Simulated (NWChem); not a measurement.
Molecule: C₂H₄BFO₂; SMILES FCB(O)C=O

```xyz
10

O     -0.7514    -2.2625     0.0000
C      0.3140    -1.6848     0.0000
B      0.3918    -0.0832     0.0000
O      1.5971     0.5039     0.0000
C     -0.9095     0.8086     0.0000
F     -0.5377     2.1485     0.0000
H      1.2714    -2.2761     0.0000
H      1.4986     1.4692     0.0000
H     -1.5410     0.6064    -0.8837
H     -1.5410     0.6064     0.8837
```
Atoms are numbered in this order, from 1.

Program: NWChem. Medium grid unless said otherwise, to which SCAN and Minnesota functionals are sensitive. All runs use the structure optimised with PBE0/def2-SVP. Total energies of different functionals are on different scales.

```tsv
level	energy (Ha)	highest occupied level (eV)	orbital gap (eV)	dipole (D)
PBE/def2-TZVP	-353.5419	-5.66	2.29	1.51
B3LYP/def2-TZVP	-353.9449	-7.08	4.51	1.46
BLYP/def2-TZVP	-353.8658	-5.62	2.38	1.50
M06-2X/def2-TZVP	-353.8010	-8.88	7.64	1.43
Hartree-Fock/def2-TZVP	-352.0946	-11.33	12.97	1.44
PW6B95/def2-TZVP	-354.3426	-7.46	5.21	1.45
```
